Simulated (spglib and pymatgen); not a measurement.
# K2TaNbO6: one structure

A powder of K2TaNbO6 is tetragonal.

Simulated powder pattern, Co Kα, λ = 1.79026 Å (kinematic, ideal powder, no thermal factors, no anomalous dispersion; the 18 strongest lines at most, above 1 %, up to 2θ = 90°):

```tsv
2θ (°)	I/Imax (%)
12.69	17
25.53	60
25.54	30
28.60	12
36.41	50
36.42	100
52.45	34
52.47	17
59.21	26
59.23	13
65.53	38
65.55	19
77.35	10
77.37	21
83.03	7.9
83.05	11
88.64	18
88.68	9.1
```

Problem. Assign Miller indices and find the cell.

Solution. Centring P, a = 4.051 Å, b = 4.051 Å, c = 8.100 Å, α = 90.00°, β = 90.00°, γ = 90.00°. Lines: 12.69° (001), 25.53° (100), 25.54° (002), 28.60° (101), 36.41° (110), 36.42° (102), 52.45° (200), 52.47° (004), 59.21° (202)+(210), 59.23° (104), 65.53° (212), 65.55° (114), 77.35° (220), 77.37° (204), 83.03° (222)+(300), 83.05° (214), 88.64° (310)+(302), 88.68° (106). The structure behind the pattern has space group P4/mmm (No. 123); the lines alone need not fix it.

Structure: Materials Project mp-1207110, relaxed with DFT. Worked out with spglib and pymatgen to 0.01 Å.
